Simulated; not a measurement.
**SrAl2Pt3 (P6/mmm): the Drude term of Re ε in the infrared**

Re ε of SrAl2Pt3 (P6/mmm) along x at low photon energies is read from one computed spectrum; the carriers' damping was typed as γ = 0.1 eV. x, y and z are the Cartesian axes of the input cell.

It takes space group P6/mmm (No. 191, hexagonal). Conventional cell: a = 5.663 Å, b = 5.663 Å, c = 3.894 Å, α = 90.00°, β = 90.00°, γ = 120.00°. Pt on site g has 4 Al at 2.54 Å and 4 Pt at 2.83 Å as nearest neighbours. Sr on site a is surrounded by 6 Al at 3.27 Å and 12 Pt at 3.44 Å. Around Al on site c lie 6 Pt at 2.54 Å.

Method: PBE, independent particles, k-mesh 6×6×6 with interpolation inside its cells, Gaussian parameter 0.1 eV.

Launch of the response step: `dft run input.yaml --threads 4 --pin off --max-ram 8192MiB --backend cpu --events-out ev --progress --plain --runs-dir out`. The run took 4.5 min, on 4 threads of Intel(R) Xeon(R) Platinum 8488C (Sapphire Rapids), with other jobs on the host.

```
photon energy E (eV)  wavelength (µm)   Re ε
                0.25             4.96      ?
                0.30             4.13  -51.4
                0.35             3.54  -26.9
                0.40             3.10   -9.2
                0.50             2.48   10.7
                0.60             2.07    7.8
                0.70             1.77   -8.6
```

A Drude term over a constant background gives Re ε = ε_b − ωp²/(E² + γ²), linear in 1/(E² + γ²).

Working, on the rows shown:

| x = 1/(E² + γ²) (eV⁻²) | y = Re ε |
| --- | --- |
| 10 | -51.4 |
| 7.54717 | -26.9 |
| 5.88235 | -9.2 |
| 3.84615 | 10.7 |
| 2.7027 | 7.8 |
| 2 | -8.6 |

Means: x̄ = 5.3297, ȳ = -12.933. Σ(x − x̄)(y − ȳ) = -312.5, Σ(x − x̄)² = 47.22. Slope = -312.5 / 47.22 = -6.618; intercept = ȳ − slope · x̄ = 22.338. The line misses the rows shown by at most 18.

Problem. Fill in the last column of the withheld row.

Solution. At x = 13.793 the line gives y = -68.942. The run gave -86.0, so the extrapolation is off by 17, 18 % of the range in the table. The law describes these rows poorly: it misses even the rows shown by over a tenth of the range.

Refitted with all rows, the slope is -7.757 and the intercept 27.35. These give ωp = √(−slope) = 2.79 eV, against 3.30 eV from the program's Fermi-surface sum, and an intercept of 27.4. Taking the program's Drude term off the rows leaves 65 at the lowest energy and 13 at the highest, so the background isn't constant: interband transitions lie in or near the window, and neither fitted number can be trusted. The cell comes from an older database entry, whose edges can be off by a per cent or so. The values come from a sum over the points of one k-mesh and carry its error, which is largest for Fermi-surface quantities. Spin-orbit coupling is left out.

[Logs are printed without paths, hosts, clocks, repeated set-up lines and the standing remarks that a program may print on its own settings, such as how far it seeks lower states.]
